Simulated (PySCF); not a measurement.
Gas-phase reaction: 3 H₂BNH₂ = borazine + 6 H

Method: PySCF energies plus ideal-gas RRHO corrections (1 bar). † marks an energy on the PBE0/def2-TZVP geometry and frequencies; other levels use their own. 6-31G* has spherical d functions here. Open shells (unrestricted): H (multiplicity 2); the rest are closed-shell singlets. B3LYP is the form with VWN-RPA correlation. H₂BNH₂: computed as isolated molecules; such fragments, hydroxides, amides, oligomers or adducts are transient or little studied in the gas.

B3LYP/def2-TZVP† gives ΔH°(298 K) = 1090 kJ.

What do B3LYP/6-31G*, r2SCAN/def2-TZVP†, ωB97X-V/def2-TZVP† give?

B3LYP/6-31G*: 1058 kJ; r2SCAN/def2-TZVP†: 1028 kJ; ωB97X-V/def2-TZVP†: 1046 kJ. For scale, ΔH°(298 K) is 1090 kJ at this level, 1048 kJ at ωB97M-V/def2-TZVP†, and runs from 735 to 1358 kJ over the 18 levels computed.
